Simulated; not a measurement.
Worked example: self-consistent single point of Bi₂SeO₂ (I4/mmm, 5 atoms in the cell) in the unnamed code.

Method: PBE0, default PAW files made with PBE (plane waves; the unnamed code).

```yaml
crystal:
  lattice:
    - [-1.91629, 1.91629, 6.03205]
    - [1.91629, -1.91629, 6.03205]
    - [1.91629, 1.91629, -6.03205]
  atoms:
    - { symbol: Bi, position: [0.35273, 0.35273, 0.00000] }
    - { symbol: Bi, position: [0.64727, 0.64727, 0.00000] }
    - { symbol: Se, position: [0.00000, 0.00000, 0.00000] }
    - { symbol: O, position: [0.25000, 0.75000, 0.50000] }
    - { symbol: O, position: [0.75000, 0.25000, 0.50000] }
```

Reference input (self-consistent single point, DFT, PBE0, plane waves, default PAW files made with PBE): basis.ecutwfc = 30.9 Ry; kpoints.mp_grid.grid = 4 4 4; hamiltonian.xc = pbe0; hamiltonian.pseudopotentials = {kind: paw} (the program's default PAW files); scf.occupations.method = gaussian; scf.occupations.width = 0.0037 Ry. This run's input differs from it in these lines:

Input for the unnamed code:
```diff
@@ -15,3 +15,3 @@
   mp_grid:
-    grid: [4, 4, 4]
+    grid: [6, 6, 6]
 hamiltonian:
```

Output (repeated stretches shortened):

```
   [... inner SCF lines left out ...]
SCF 1 stopped early in 4 iterations: F = -31396.695835 eV  dr2 = 1.94e-6
Functional: x = 0.75 pbe(κ = 0.804, μ = 0.2195149727645171) + 0.25 exact, c = pbe(β = 0.06672455060314922)
Exchange kernel: α = 0.2500, full range, Wigner–Seitz truncation, v(0) = 24009.9768 eV·Å³, q-mesh 6×6×6, nearest image of the exchange supercell L = 23.00 Å, …
SCF 2 stopped early in 8 iterations: F = -31398.833853 eV  dr2 = 2.34e-6
hybrid outer 1: dexx = +3.146e-2 eV, tail = 9.76e-5 eV
   [... lines left out ...]
hybrid outer 2: dexx = +1.562e-6 eV, tail = 4.75e-8 eV, Δε = 3.61e-3 eV (about 1.11e-4 eV left of the loop's levels), ΔF = 7.77e-3 eV/Å (tail 1.02e-3)
Exchange kernel: α = 0.2500, full range, Wigner–Seitz truncation, v(0) = 24009.9768 eV·Å³, q-mesh 6×6×6, nearest image of the exchange supercell L = 23.00 Å, …
SCF 4 converged in 2 iterations: F = -31398.833464 eV  dr2 = 2.39e-10
hybrid outer 3: dexx = +7.290e-10 eV, tail = 5.38e-10 eV, Δε = 1.85e-4 eV (about 3.53e-5 eV left of the loop's levels), ΔF = 1.26e-4 eV/Å (tail 1.20e-4)
hybrid SCF converged: 3 outer / 15 inner (+4 warm-up), last move |dexx| = 7.29e-10 eV, tail = 5.38e-10 eV
Stability not checked (fock_operator)
Free energy (F): -31398.833464 eV
Frozen-core exchange: fock
Internal energy: -31398.833464 eV  (E = F + TS)
E sigma→0 (E₀):  -31398.833464 eV
Fermi energy:    11.825442 eV
--- Forces (eV/Å), atoms counted from 1 ---
  atom   1  Bi    -0.00000000     0.00000000     0.39214617
  atom   2  Bi     0.00000000     0.00000000    -0.39214617
  atom   3  Se    -0.00000000    -0.00000000    -0.00000000
  atom   4  O      0.00000000    -0.00000000    -0.00000000
  atom   5  O     -0.00000000    -0.00000000     0.00000000
--- Stress (GPa, compression-positive) ---
        4.556023       0.000000       0.000000
        0.000000       4.556023       0.000000
        0.000000       0.000000       4.083174
  P = ⅓ Tr σ = 4.3984 GPa (43.984 kbar)
  The stress holds the Pulay correction. Without it, at fixed plane waves, as pw.x and ABINIT print it: P = 4.1630 GPa
```

The run converged, with 19 iterations in all over 4 SCF loops. Against the reference run the free energy drops by 6.7 meV/atom, the pressure moves little (4.42 to 4.40 GPa), the largest force goes from 0.428 to 0.392 eV/Å and the gap on the mesh goes from 1.890 to 1.872 eV.

The starting cell comes from a database of computed structures (which also holds hypothetical and non-ambient phases and stackings), without a prior relaxation at this level. Its lattice was rescaled by a random factor within 2.5 % of one. Spin-orbit coupling is off. With a pressure of about 4 GPa the cell is away from its equilibrium volume at this level. The unnamed code's pressure includes its estimate of the finite-basis (Pulay) stress.

Cost on one core of a shared machine: roughly 8 min.
